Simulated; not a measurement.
The volume per atom in a series of structures.

Cell A: B (R-3m), 12 atoms in the cell, k-point mesh 8×8×8 on the run's own vectors.
```xyz
12
Lattice="-2.4493 4.2423 0.0000 -4.8986 0.0000 0.0000 -2.4493 1.4141 4.1818" Properties=species:S:1:pos:R:3 pbc="T T T"
B     -2.4493     3.2349     1.3607
B     -0.8724     0.5037     1.3607
B     -4.0262     0.5037     1.3607
B     -7.3479     2.4215     2.8211
B     -5.7711     5.1528     2.8211
B     -8.9248     5.1528     2.8211
B     -4.8986     3.9867     3.8779
B     -3.8954     2.2490     3.8779
B     -5.9019     2.2490     3.8779
B     -4.8986     1.6698     0.3039
B     -3.8954     3.4075     0.3039
B     -5.9019     3.4075     0.3039
```

Cell B: B (Pnnm), 28 atoms in the cell; this is a cell whose start was taken from, or built on, an entry of a structure database, and that this text hasn't matched to a measured one, k-point mesh 7×6×5 on the run's own vectors.
```yaml
crystal:
  lattice:
    - [5.04019, 0.00000, 0.00000]
    - [0.00000, 5.60767, 0.00000]
    - [0.00000, 0.00000, 6.92354]
  atoms:
    - { symbol: B, position: [0.65280, 0.90736, 0.29100] }
    - { symbol: B, position: [0.34720, 0.09264, 0.70900] }
    - { symbol: B, position: [0.34720, 0.09264, 0.29100] }
    - { symbol: B, position: [0.65280, 0.90736, 0.70900] }
    - { symbol: B, position: [0.15280, 0.59264, 0.20900] }
    - { symbol: B, position: [0.84720, 0.40736, 0.79100] }
    - { symbol: B, position: [0.84720, 0.40736, 0.20900] }
    - { symbol: B, position: [0.15280, 0.59264, 0.79100] }
    - { symbol: B, position: [0.14793, 0.77126, 0.00000] }
    - { symbol: B, position: [0.85207, 0.22874, 0.00000] }
    - { symbol: B, position: [0.64793, 0.72874, 0.50000] }
    - { symbol: B, position: [0.35207, 0.27126, 0.50000] }
    - { symbol: B, position: [0.83565, 0.99189, 0.50000] }
    - { symbol: B, position: [0.16435, 0.00811, 0.50000] }
    - { symbol: B, position: [0.33565, 0.50811, 0.00000] }
    - { symbol: B, position: [0.66435, 0.49189, 0.00000] }
    - { symbol: B, position: [0.33938, 0.78110, 0.37436] }
    - { symbol: B, position: [0.66062, 0.21890, 0.62564] }
    - { symbol: B, position: [0.66062, 0.21890, 0.37436] }
    - { symbol: B, position: [0.33938, 0.78110, 0.62564] }
    - { symbol: B, position: [0.83938, 0.71890, 0.12564] }
    - { symbol: B, position: [0.16062, 0.28110, 0.87436] }
    - { symbol: B, position: [0.16062, 0.28110, 0.12564] }
    - { symbol: B, position: [0.83938, 0.71890, 0.87436] }
    - { symbol: B, position: [0.17015, 0.52070, 0.50000] }
    - { symbol: B, position: [0.82985, 0.47930, 0.50000] }
    - { symbol: B, position: [0.67015, 0.97930, 0.00000] }
    - { symbol: B, position: [0.32985, 0.02070, 0.00000] }
```

Computed with an electronic-structure code (plane waves, PAW), its PAW set soft_1. Each column's cells are at rest at that level. Cells are local rest points, mostly with their start's symmetry. Larger cells are relaxed from a start prepared with the learned potential CHGNet, on a coarser mesh till forces fall under 0.03 eV/Å, which some starts already meet. The meshes named are those of the closing points.

Values (Å³):

```csv
system,PBE,r2SCAN (own geometry)
A,7.24,7.22
B,6.99,6.98
```

With PBE the value of A exceeds that of B by 0.25 Å³. With r2SCAN (own geometry) the value of A exceeds that of B by 0.24 Å³.

The program is a first-principles code.
